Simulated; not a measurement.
Worked example: self-consistent single point of Cs₂PtC₂ (P1, 5 atoms in the cell) in the unnamed code.

Method: PBEsol, default PAW files made with PBE (plane waves; the unnamed code).

```yaml
crystal:
  lattice:
    - [5.70110, 0.00000, 0.00000]
    - [-2.85055, 4.93730, 0.00000]
    - [0.00000, 0.00000, 5.21268]
  atoms:
    - { symbol: Cs, position: [0.33235, 0.66500, 0.27054] }
    - { symbol: Cs, position: [0.66905, 0.32952, 0.72770] }
    - { symbol: Pt, position: [0.99708, 0.00287, 0.99673] }
    - { symbol: C, position: [0.00545, 0.99996, 0.37881] }
    - { symbol: C, position: [0.99608, 0.00265, 0.62623] }
```

Reference input (self-consistent single point, DFT, PBEsol, plane waves, default PAW files made with PBE): kpoints.mp_grid.grid = 6 6 6; hamiltonian.xc = pbesol; hamiltonian.pseudopotentials = {kind: paw} (the program's default PAW files); scf.occupations.method = fixed. This run's input differs from it in these lines:

Input for the unnamed code:
```diff
@@ -14,3 +14,3 @@
   mp_grid:
-    grid: [6, 6, 6]
+    grid: [8, 8, 7]
 hamiltonian:
```

Output, abridged:

```
SCF iter   1: F=—  HF=-24048.948376 eV  |F-HF|=—  |Δ(HF+E_count)|=         —  Δρ=4.62e-3  dr2=5.28e-2  ethr=1.77e-3  ⟨swp⟩=4.3  Hψ=23289  notcnv=0  defer=668
all-band conjugate gradients solve this SCF's bands
preconditioner: auto → Resta (q_TF=auto, 2.232 Å⁻¹)
SCF iter   2: F=—  HF=-24048.937047 eV  |F-HF|=—  |Δ(HF+E_count)|=   1.13e-2  Δρ=1.61e-3  dr2=4.34e-3  ethr=1.20e-4  ⟨swp⟩=2.0  Hψ=11245  notcnv=0  defer=677
   [... lines left out ...]
SCF iter   5: F=—  HF=-24048.936726 eV  |F-HF|=—  |Δ(HF+E_count)|=   5.55e-5  Δρ=5.70e-5  dr2=8.41e-6  ethr=2.58e-7  ⟨swp⟩=2.5  Hψ=10364  notcnv=0  defer=621
SCF iter   6: F=—  HF=-24048.936722 eV  |F-HF|=—  |Δ(HF+E_count)|=   3.26e-6  Δρ=1.64e-5  dr2=7.09e-7  ethr=1.91e-8  ⟨swp⟩=2.0  Hψ=9364  notcnv=0  defer=431
SCF iter   7: F=—  HF=-24048.936723 eV  |F-HF|=—  |Δ(HF+E_count)|=   9.23e-7  Δρ=1.24e-5  dr2=3.25e-7  ethr=2.27e-10  ⟨swp⟩=12.6  Hψ=37467  notcnv=0
SCF iter   8: F=-24048.936723 eV  HF=-24048.936723 eV  |F-HF|=2.65e-8  |Δ(HF+E_count)|=   7.51e-8  Δρ=5.24e-6  dr2=5.83e-8  ethr=2.27e-10  ⟨swp⟩=3.7  Hψ=27218  notcnv=0
SCF 1 converged in 8 iterations: F = -24048.936723 eV  dr2 = 5.83e-8
Free energy (F): -24048.936723 eV
Internal energy: -24048.936723 eV  (E = F + TS)
E sigma→0 (E₀):  -24048.936723 eV
Fermi energy:    6.534038 eV
--- Forces (eV/Å), atoms counted from 1 ---
  atom   1  Cs     0.02610010     0.00936991    -0.01394037
  atom   2  Cs    -0.07614381     0.04492107     0.00365482
  atom   3  Pt     0.18807416    -0.06914790     0.76333779
  atom   4  C     -0.32965742     0.06655326     0.62840879
  atom   5  C      0.19162218    -0.05169878    -1.38120335
--- Stress (GPa, compression-positive) ---
       -0.946790      -0.096680       0.037215
       -0.096680      -0.983424      -0.006734
        0.037215      -0.006734      -1.783986
  P = ⅓ Tr σ = -1.2381 GPa (-12.381 kbar)
  The stress holds the Pulay correction. Without it, at fixed plane waves, as pw.x and ABINIT print it: P = -1.3149 GPa
```

The run converged in 8 iterations. Against the reference run the free energy drops by 1.5 meV/atom, the pressure hardly changes (-1.21 to -1.24 GPa), the largest force goes from 1.480 to 1.395 eV/Å and the gap on the mesh goes from 1.063 to 1.445 eV.

The starting cell comes from a database of computed structures (which also holds hypothetical and non-ambient phases and stackings), without a prior relaxation at this level. Its atoms were displaced at random from the sites of space group no. 164. Spin-orbit coupling is off. Forces in this geometry exceed 1 eV/Å. The unnamed code's pressure includes its estimate of the finite-basis (Pulay) stress. Another mesh or the band path of this cell gives a smaller gap, so this value is not converged in the mesh.

Cost on one core of a shared machine: roughly 80 s.
